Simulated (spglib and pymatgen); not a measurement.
Space group P6₃/mcm (No. 193); a = b = 8.857 Å, c = 6.241 Å, α = β = 90.00°, γ = 120.00°

| atom | site | symmetry | x | y | z |
|---|---|---|---|---|---|
| Er | 6g | m2m | 0.2472 | 0.2472 | 0.7500 |
| Er | 4d | 3.2 | 0.3333 | 0.6667 | 0.0000 |
| Sb | 6g | m2m | 0.3884 | 0.3884 | 0.2500 |

Problem. List the strongest reflections for Cu Kα1 radiation (λ = 1.54056 Å).

Solution. Simulated powder pattern, Cu Kα1, λ = 1.54056 Å (kinematic, ideal powder, no thermal factors, no anomalous dispersion; the 30 strongest lines at most, above 1 %, up to 2θ = 90°):

| 2θ (°) | d (Å) | I/Imax (%) | hkl |
|---|---|---|---|
| 11.53 | 7.670 | 4.7 | (1 0 -1 0) |
| 23.17 | 3.835 | 8.0 | (2 0 -2 0) |
| 28.58 | 3.120 | 16 | (0002) |
| 30.82 | 2.899 | 34 | (2 1 -3 0) |
| 30.91 | 2.890 | 21 | (1 0 -1 2) |
| 34.07 | 2.629 | 100 | (2 1 -3 1) |
| 35.07 | 2.557 | 52 | (3 0 -3 0) |
| 35.15 | 2.551 | 85 | (1 1 -2 2) |
| 43.33 | 2.087 | 5.3 | (2 2 -4 1) |
| 44.98 | 2.014 | 8.5 | (3 1 -4 1) |
| 50.50 | 1.806 | 23 | (2 2 -4 2) |
| 54.11 | 1.694 | 15 | (3 2 -5 1) |
| 54.23 | 1.690 | 27 | (2 1 -3 3) |
| 54.80 | 1.674 | 10 | (4 1 -5 0) |
| 56.26 | 1.634 | 16 | (4 0 -4 2) |
| 59.17 | 1.560 | 10 | (0004) |
| 64.20 | 1.449 | 8.0 | (4 2 -6 0) |
| 64.86 | 1.436 | 6.8 | (3 3 -6 1) |
| 68.05 | 1.377 | 14 | (5 0 -5 2) |
| 68.20 | 1.374 | 7.1 | (2 1 -3 4) |
| 69.87 | 1.345 | 8.0 | (5 1 -6 1) |
| 69.97 | 1.343 | 6.8 | (3 2 -5 3) |
| 70.52 | 1.334 | 5.5 | (3 3 -6 2) |
| 70.67 | 1.332 | 14 | (3 0 -3 4) |
| 79.46 | 1.205 | 5.5 | (5 2 -7 1) |
| 82.38 | 1.170 | 4.7 | (6 1 -7 0) |
| 84.23 | 1.149 | 4.9 | (5 1 -6 3) |
| 84.43 | 1.146 | 7.6 | (2 1 -3 5) |
| 84.75 | 1.143 | 5.3 | (5 2 -7 2) |
| 84.90 | 1.141 | 6.0 | (4 1 -5 4) |

The structure is the DFT-relaxed one (GGA, GGA+U or r2SCAN) of Materials Project entry mp-12960. Analysis: spglib and pymatgen, 0.01 Å.
